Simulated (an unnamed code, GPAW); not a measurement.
# 1T-SnSTe under 2H-ZrBr2, AA: simulated STM images

What would a tunnelling microscope show on 1T-SnSTe under 2H-ZrBr2, AA?

Calculated with GPAW 26.7.0 and the unnamed code; unnamed-code plane waves; layer without images along its normal, relaxation of atoms and in-plane cell, with D3(BJ) dispersion, in the first sound run; inputs show where later runs differ.

Most raw output is cut from this account.

## 1. The structure

The cell holds 6 atoms: 1 Te, 1 Sn, 1 S, 2 Br and 1 Zr. Cell: a = 3.770 Å, b = 3.770 Å, c = 25.272 Å, α = 90.0°, β = 90.0°, γ = 120.0°. Regions: layer 1: 1T-SnSTe, 3 atoms (1 Te, 1 Sn and 1 S); layer 2: 2H-ZrBr2, 3 atoms (2 Br and 1 Zr). Vacuum lies along c.

## 2. Relaxation

Forces are removed first; all later runs use this geometry.

The input, input.yaml:

```yaml
crystal:
  lattice:
    - [3.77028825, 0.0, 0.0]
    - [-1.885144125, 3.2651654041, 0.0]
    - [0.0, 0.0, 25.2720619003]
  atoms:
    - { symbol: Te, position: [0.6666666667, 0.3333333333, 0.3165550968] }
    - { symbol: Sn, position: [0.0, 0.0, 0.3773374604] }
    - { symbol: S, position: [0.3333333333, 0.6666666667, 0.4127293962] }
    - { symbol: Br, position: [0.3333333333, 0.6666666667, 0.5353944961] }
    - { symbol: Zr, position: [0.0, 0.0, 0.6094196997] }
    - { symbol: Br, position: [0.3333333333, 0.6666666667, 0.6834449032] }
  periodic: [true, true, false]
kpoints:
  mp_grid: { grid: [9, 9, 1] }
hamiltonian:
  xc: pbe
  dispersion: d3bj
scf:
  occupations: { method: fermi_dirac, width: 0.05 }
relax:
  f_tol: 0.01
  max_steps: 90
  cell: {}
```

Command:

```bash
$ dft run input.yaml --threads 4 --pin off --max-ram 8192MiB --backend cpu --events-out ev --progress --plain --runs-dir out
```

It took 68 s on 4 threads of Intel Xeon Platinum 8488C (Sapphire Rapids), shared host; peak memory 1.1 GiB; 4 min of CPU time.

The steps of the relaxation:

```tsv
step	energy less that of the first step (eV)	largest force component (eV/Å)	volume (Å³)
1	0.0000	4.6835	521.28
2	-1.4386	3.0123	526.51
3	-2.3115	0.9219	520.63
4	-2.5474	0.5306	512.33
5	-2.6473	0.2322	500.05
6	-2.6696	0.1003	497.97
7	-2.6757	0.0485	497.83
8	-2.6760	0.0245	497.87
9	-2.6760	0.0013	497.88
10*	-2.6748	0.0013	497.88
```

Relaxation steps marked * repeat the geometry before them on a plane-wave basis chosen anew for their cell, so energy and pressure can jump there.

Forces are held to the 6 operations that the run works with; a distortion that breaks them can't arise in this run.

```tsv
cell as run	before	after	change
a (Å)	3.770	3.685	-2.3 %
b (Å)	3.770	3.685	-2.3 %
```

The atoms that moved most (Å, along periodic axes as changes of fractional coordinates times the final cell, across vacuum about the mean position):

```tsv
atom	dx	dy	dz	length
Te1	0.000	0.000	-0.948	0.948
Br4	0.000	0.000	0.556	0.556
Sn2	0.000	0.000	-0.493	0.493
Zr5	0.000	0.000	0.443	0.443
Br6	0.000	0.000	0.346	0.346
S3	0.000	0.000	0.096	0.096
```

The relaxed structure:

```xyz
6
Lattice="3.6847 0.0000 0.0000 -1.8423 3.1910 0.0000 0.0000 0.0000 42.3441" Properties=species:S:1:pos:R:3
Te    1.8423    1.0637    7.0519
Sn    0.0000    0.0000    9.0430
S     0.0000    2.1274   10.5269
Br    0.0000    2.1274   14.0861
Zr    0.0000    0.0000   15.8447
Br    0.0000    2.1274   17.6179
```

This step gave:

| Quantity | Value |
| --- | --- |
| free energy | -23662.3697 eV |
| smearing term TS | 0.01618 eV |
| symmetry operations | 6 |

The relaxation lowered the energy of the cell by 2.67 eV.

## 3. Plane waves, PBE

With the geometry fixed, the planar mean of the potential gives the vacuum level on each side.

This step: GPAW, PAW setups; slab in vacuum (GPAW 26.7.0).

The cell differs from the one that the last finished run ended in (c 42.344 → 26.566 Å).

The input, run.py:

```python
import json
import numpy as np
from ase import Atoms
from ase.dft.stm import STM
from gpaw import GPAW, PW

slab = Atoms(
    ['Te', 'Sn', 'S', 'Br', 'Zr', 'Br'],
    positions=[
        [1.84234, 1.06368, 8.00000],
        [-0.00000, -0.00000, 9.99107],
        [-0.00000, 2.12736, 11.47496],
        [-0.00000, 2.12736, 15.03426],
        [-0.00000, -0.00000, 16.79283],
        [-0.00000, 2.12736, 18.56602]],
    cell=[[3.68469, -0.0, -0.0], [-1.84234, 3.19103, -0.0], [-0.0, -0.0, 26.566]],
    pbc=[True, True, False])

slab.calc = GPAW(mode=PW(400), xc='PBE', kpts={'size': (9, 9, 1), 'gamma': True},
                 occupations={'name': 'fermi-dirac', 'width': 0.05}, nbands='200%',
                 convergence={'density': 1e-05}, maxiter=200,
                 poissonsolver={'dipolelayer': 'xy'},
                 symmetry={'tolerance': 1e-3}, txt='slab.txt')
result = {}
energy = slab.get_potential_energy()
fermi = slab.calc.get_fermi_level()
v = slab.calc.get_electrostatic_potential().mean((0, 1)) - fermi
n = slab.calc.get_pseudo_density().mean((0, 1))
L = slab.cell[2, 2]
z = np.arange(len(v)) * L / len(v)
low, high = slab.positions[:, 2].min(), slab.positions[:, 2].max()
below, above = np.interp([low - 5.8, high + 5.8], z, v)
slopes = [np.interp(x, z, np.gradient(v, z)) for x in (low - 5.8, high + 5.8)]
eps = np.array([[slab.calc.get_eigenvalues(k, s) for k in range(len(slab.calc.get_ibz_k_points()))]
                for s in range(slab.calc.get_number_of_spins())]) - fermi
top, bottom = eps[eps < 0].max(), eps[eps > 0].min()
dipole = slab.get_dipole_moment()[2]
print(f'energy {energy:.4f} eV, Fermi level {fermi:.4f} eV, dipole {dipole:.5f} e A')
print(f'potential 5.8 A off the faces, from the Fermi level: lower {below:.4f} eV, upper {above:.4f} eV')
print(f'slope of the potential there: lower {slopes[0]:.5f}, upper {slopes[1]:.5f} eV/A')
print(f'nearest levels on the mesh: {top:.4f} and {bottom:.4f} eV')
print('magnetic moment', round(slab.get_magnetic_moment(), 3))
result.update(energy=energy, fermi=fermi, dipole=dipole, below=below, above=above, slopes=slopes, edges=[top, bottom],
              z=z.tolist(), v=v.tolist(), n=n.tolist(), positions=slab.positions.tolist(),
              forces=slab.get_forces(apply_constraint=False).tolist(), moments=slab.get_magnetic_moments().tolist())

# Images need the states of the whole zone, up to time reversal
slab.calc = slab.calc.fixed_density(symmetry={'point_group': False}, txt='states.txt',
                                    convergence={'bands': 'CBM+1.8'})
stm = STM(slab)
result['stm'] = []
for bias in [-2.0, -1.0, 1.5]:
    height = high + 3.5
    current = stm.get_averaged_current(bias, height)
    x, y, h = stm.scan(bias, current)
    i, f = divmod(height / L * stm.ldos.shape[2], 1)
    I = abs((1 - f) * stm.ldos[:, :, int(i)] + f * stm.ldos[:, :, int(i) + 1])
    print(f'bias {bias} V: mean current at 3.5 A {current:.4e}, corrugation {np.ptp(h):.4f} A')
    result['stm'].append(dict(bias=bias, current=current, h=(h - high).tolist(), I=I.tolist()))
json.dump(result, open('result.json', 'w'))
```

Command:

```bash
$ OMP_NUM_THREADS=1 OPENBLAS_NUM_THREADS=1 python run.py
```

Numbers from this step:

```
dipole along the normal                    : 0.03572 e·Å
levels nearest the Fermi level on the mesh : -0.04513, 0.03884 eV from the Fermi level
upper work function                        : 3.823 eV
lower work function                        : 4.379 eV
corrugation -2                             : 0.3127 Å
corrugation -1                             : 0.3122 Å
corrugation 1.5                            : 0.1108 Å
```

The electrostatic potential energy of an electron (without an applied field's), less the Fermi level, planar mean oscillates, so the rows of the table below give means over windows of 1 Å about each position, cut where the curve ends. Its maxima inside the range that stand out by 2 % of the span (Å: eV): 9.0: -2.73, 10.8: -5.62, 13.1: 4.21, 15.8: -4.26, 17.7: -4.17. Its minima: 8.0: -18.8, 10.0: -16.9, 11.5: -13.9, 15.1: -14.4, 16.8: -17.1, 18.6: -14.5.

Table of electrostatic potential energy of an electron (without an applied field's), less the Fermi level, planar mean by z; means over each step:

```tsv
z (Å)	electrostatic potential energy of an electron (without an applied field's), less the Fermi level, planar mean (eV)
0	4.28
1	4.38
2	4.38
3	4.38
4	4.38
5	4.36
6	4.09
7	-0.262
8	-14.7
9	-4.81
10	-13.6
11	-8.71
12	-3.56
13	4.00
14	1.52
15	-10.8
16	-6.97
17	-13.2
18	-7.61
19	-6.76
20	3.09
21	3.79
22	3.82
23	3.82
24	3.82
25	3.82
26	3.85
```

Pseudo valence density, planar mean against z:

z (Å), pseudo valence density, planar mean (e/Å³) and a bar:
```
      4.0       0.00 
      4.5       0.00 
      5.0       0.00 
      5.5       0.00 
      6.0       0.01 
      6.5       0.04 #
      7.0       0.14 ###
      7.5       0.27 #######
      8.0       0.12 ###
      8.5       0.32 ########
      9.0       0.27 #######
      9.5       0.49 ############
     10.0       1.22 ##############################
     10.5       0.53 #############
     11.0       0.39 ##########
     11.5       0.31 ########
     12.0       0.26 #######
     12.5       0.09 ##
     13.0       0.02 #
     13.5       0.02 #
     14.0       0.10 ##
     14.5       0.30 #######
     15.0       0.34 ########
     15.5       0.38 #########
     16.0       0.31 ########
     16.5       0.68 #################
     17.0       0.79 ###################
     17.5       0.33 ########
     18.0       0.36 #########
     18.5       0.34 ########
     19.0       0.32 ########
     19.5       0.13 ###
     20.0       0.03 #
     20.5       0.01 
     21.0       0.00 
     21.5       0.00 
     22.0       0.00
```

Tip height over the top atom over a1 and a2. Sample bias -2 V, constant current at the mean current 3.5 Å over the top atom.

Ten even steps from '_' (3.32 Å) to '@' (3.64 Å):
```
__..::--==++**########**++==--::..__
..::--==++**##%%%%%%##**++==--::..__
::--==++**%%%%@@@@%%%%**++==--::....
--==++**%%%%@@@@@@%%%%**++==--::::::
==++**%%%%@@@@@@@@%%%%**++==--::::--
++**##%%@@@@@@@@@@%%##**++==------==
**##%%@@@@@@@@@@@@%%##**++==----==++
**##%%@@@@@@@@@@%%##**++++======++++
**##%%%%%%%%%%%%##****++========++**
**####%%%%%%####****++==========++**
****************++++============++++
++++++++++++++++++==============++++
====================================
----------------==============------
::::::::::::----============----::::
........::::--==++++++++++==--::::..
______..::--==++++****++++==--::..__
____..::--==++**********++==--::..__
```
Columns: a1 from 0 to 0.944; rows upwards: a2 from 0 to 0.944.

Local density of states summed over the bias window over a1 and a2. Sample bias -2 V, constant height 3.5 Å over the top atom.

Ten even steps from '_' (4.70 × 1e-6 arbitrary) to '@' (9.32 × 1e-6 arbitrary):
```
____..::--==++********++==--::..____
__..::--==++**######**++==--::..____
..::--==++**##%%%%##**++==--::......
::--==++##%%@@@@@@%%##++==--::......
--==++**%%@@@@@@@@%%**++==--::::::::
==++**##@@@@@@@@@@##**++==--::::::--
==**##%%@@@@@@@@%%##**==----::::----
++**##%%@@@@@@%%##**++==----::----==
++**####%%%%####**++==------------==
++******##******++====----------====
==++++++++++++====----------------==
==============----------------------
------------------------------------
::::::::::::::::::----------::::::::
..........::::::------------::::::..
______....::::------==------::::....
______....::----========----::....__
______..::--====++++++====--::..____
```
Columns: a1 from 0 to 0.944; rows upwards: a2 from 0 to 0.944.

Tip height over the top atom over a1 and a2. Sample bias -1 V, constant current at the mean current 3.5 Å over the top atom.

Ten even steps from '0' (3.32 Å) to '9' (3.63 Å):
```
012345677776543210
123456788876543210
234568899886543211
345688999886543222
456889999886543223
567899999876543334
678999999876543345
678999998765544455
678888887665444456
677888776654444456
666666665544444455
555555555444444455
444444444444444444
333333334444444333
222222334444443322
111122345555543221
000123455665543210
001234566666543210
```
Columns: a1 from 0 to 0.944; rows upwards: a2 from 0 to 0.944.

Local density of states summed over the bias window over a1 and a2. Sample bias -1 V, constant height 3.5 Å over the top atom.

Values in units of 1e-6 arbitrary, 12 rows by 16 columns, each cell a mean:
```
4.9 5.2 5.7 6.2 6.7 7.2 7.6 7.9 7.9 7.5 7.0 6.5 6.0 5.5 5.1 4.9
5.4 5.8 6.3 6.8 7.5 8.0 8.4 8.5 8.2 7.8 7.1 6.5 6.0 5.5 5.2 5.2
6.0 6.5 7.1 7.8 8.4 8.8 9.0 8.9 8.4 7.8 7.1 6.5 6.0 5.6 5.5 5.6
6.5 7.1 7.8 8.4 8.9 9.2 9.2 8.9 8.3 7.7 7.0 6.4 6.0 5.8 5.8 6.0
7.1 7.7 8.3 8.8 9.0 9.1 8.9 8.6 7.9 7.3 6.8 6.3 6.1 6.0 6.2 6.6
7.4 7.9 8.3 8.5 8.6 8.6 8.3 8.0 7.4 6.9 6.5 6.2 6.1 6.2 6.4 6.8
7.2 7.4 7.7 7.7 7.7 7.6 7.4 7.1 6.7 6.4 6.2 6.2 6.2 6.3 6.5 6.8
6.7 6.9 7.0 7.0 6.9 6.8 6.7 6.5 6.3 6.2 6.2 6.2 6.2 6.2 6.4 6.6
6.1 6.1 6.1 6.1 6.1 6.1 6.1 6.1 6.1 6.2 6.2 6.2 6.1 6.1 6.1 6.1
5.6 5.5 5.5 5.6 5.7 5.8 5.9 6.1 6.2 6.3 6.3 6.2 6.0 5.9 5.7 5.6
5.0 5.0 5.1 5.3 5.6 5.9 6.2 6.5 6.7 6.7 6.6 6.3 6.0 5.7 5.4 5.2
4.7 4.9 5.2 5.5 5.9 6.3 6.7 7.1 7.2 7.1 6.8 6.4 6.0 5.6 5.2 4.9
```
Columns: a1 from 0 to 0.944; rows upwards: a2 from 0 to 0.944.

Tip height over the top atom over a1 and a2. Sample bias 1.5 V, constant current at the mean current 3.5 Å over the top atom.

Ten even steps from '_' (3.45 Å) to '@' (3.56 Å):
```
____..::--++****####****++--::..____
__..::--++**##########**++--::..____
..::--++**##%%%%%%%%##**++--::......
::--++**##%%@@@@@@%%##**++--::::..::
--++**##%%@@@@@@@@%%##**++----::::--
==**##%%@@@@@@@@@@%%##**==----::----
++**##%%@@@@@@@@%%##**++==--------==
**####%%@@@@@@%%####**++==------==++
**####%%%%%%%%####**++==--------==++
****##########****++====------====++
++************++++====--------====++
==++++++++++======--------------====
------------------------------------
::::::::::--------------------------
........::::::------====------::::::
______....::----==========----::....
______..::----==++++++++==----::..__
______..::--==++******++==--::..____
```
Columns: a1 from 0 to 0.944; rows upwards: a2 from 0 to 0.944.

Local density of states summed over the bias window over a1 and a2. Sample bias 1.5 V, constant height 3.5 Å over the top atom.

Ten even steps from '0' (5.87 × 1e-5 arbitrary) to '9' (7.20 × 1e-5 arbitrary):
```
001234566665432100
012345677765432100
123467888876432100
234678999876432111
345789999875432222
456899999865432223
567899998765332233
567899987654332334
567888876544322344
566777665443323344
555665554433223344
444444433332223333
333333333222222333
222222222233322222
111112223333332221
000012233444332210
000012334444332100
000123455555432100
```
Columns: a1 from 0 to 0.944; rows upwards: a2 from 0 to 0.944.

Force by atom:

```tsv
atom	x (eV/Å)	y (eV/Å)	z (eV/Å)	size
Te1	0.0000	0.0000	-0.0650	0.0650
Sn2	0.0000	0.0000	-0.0572	0.0572
S3	0.0000	0.0000	-0.0016	0.0016
Br4	0.0000	0.0000	0.0151	0.0151
Zr5	0.0000	0.0000	0.0401	0.0401
Br6	0.0000	0.0000	0.0678	0.0678
```

The potential is flat to 5.9e-5 eV/Å where it is read, so the vacuum is wide enough. The geometry is the other program's minimum (found with a dispersion term); here the largest force on a free atom is 0.068 eV/Å.

(Part 1 of 3 ends here.)

[Logs are printed without paths, hosts, clocks, repeated set-up lines and the standing remarks that a program may print on its own settings, such as how far it seeks lower states.]

[Hosts, paths, dates, database ids (printed as entryN), source tags and the programs' standing remarks are cut or masked in the printed files.]
